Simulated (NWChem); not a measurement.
# C₂H₄BNO₂; SMILES OB1COC=N1

```xyz
10

O     -0.0348     2.1413     0.0000
B     -0.0444     0.7911     0.0000
C      1.1769    -0.2441     0.0000
O      0.4810    -1.5025     0.0000
C     -0.8261    -1.2144     0.0000
N     -1.2508    -0.0098     0.0000
H      0.8465     2.5244     0.0000
H      1.8280    -0.2112     0.8891
H      1.8280    -0.2112    -0.8891
H     -1.4524    -2.1176     0.0000
```
Atoms are numbered in this order, from 1.

Results from NWChem. Pople sets run with spherical d functions. Geometry: optimised at PBE0/def2-SVP. Atomic charges in e: unrestrained fits to the electrostatic potential beside Mulliken populations; buried atoms are poorly determined by the fit.

For level B3LYP/def2-SVP:

| Item | Value |
|---|---|
| ESP O1 | -0.56 |
| Mulliken O1 | -0.08 |
| ESP B2 | 0.59 |
| Mulliken B2 | -0.11 |
| Mulliken C3 | 0.10 |
| Mulliken O4 | -0.29 |
| Mulliken C5 | 0.19 |

How do the values read with level Hartree-Fock/6-31G* instead?


- ESP O1 = -0.67
- Mulliken O1 = -0.71
- ESP B2 = 0.79
- Mulliken B2 = 0.71
- Mulliken C3 = -0.25
- Mulliken O4 = -0.62
- Mulliken C5 = 0.40
